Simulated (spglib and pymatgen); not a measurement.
```cif
data_Co4Si4Sr2
_chemical_formula_sum 'Sr2 Co4 Si4'
_space_group_name_H-M_alt 'I4/mmm'
_space_group_IT_number 139
_space_group_name_Hall '-I 4 2'
_cell_length_a 3.90572
_cell_length_b 3.90572
_cell_length_c 10.86883
_cell_angle_alpha 90.000
_cell_angle_beta 90.000
_cell_angle_gamma 90.000
loop_
_atom_site_label
_atom_site_type_symbol
_atom_site_symmetry_multiplicity
_atom_site_Wyckoff_symbol
_atom_site_fract_x
_atom_site_fract_y
_atom_site_fract_z
_atom_site_occupancy
Sr1 Sr 2 a 0.00000 0.00000 0.00000 1
Co1 Co 4 d 0.00000 0.50000 0.25000 1
Si1 Si 4 e 0.00000 0.00000 0.35108 1
```

**Question.** Decompose the zone-centre vibrations into irreducible representations and say which are IR or Raman active.

**Answer.** Point group 4/mmm, 5 atoms in the primitive cell, 15 modes. Γ = A1g + B1g + 2Eg + 3A2u + 3Eu. Acoustic: A2u + Eu. IR active: 2A2u + 2Eu. Raman active: A1g + B1g + 2Eg. Silent: none. (Labels as in phonopy's character tables, standard setting.)

The structure is the DFT-relaxed one (GGA, GGA+U or r2SCAN) of Materials Project entry mp-1069057. By spglib and pymatgen, symprec 0.01 Å.
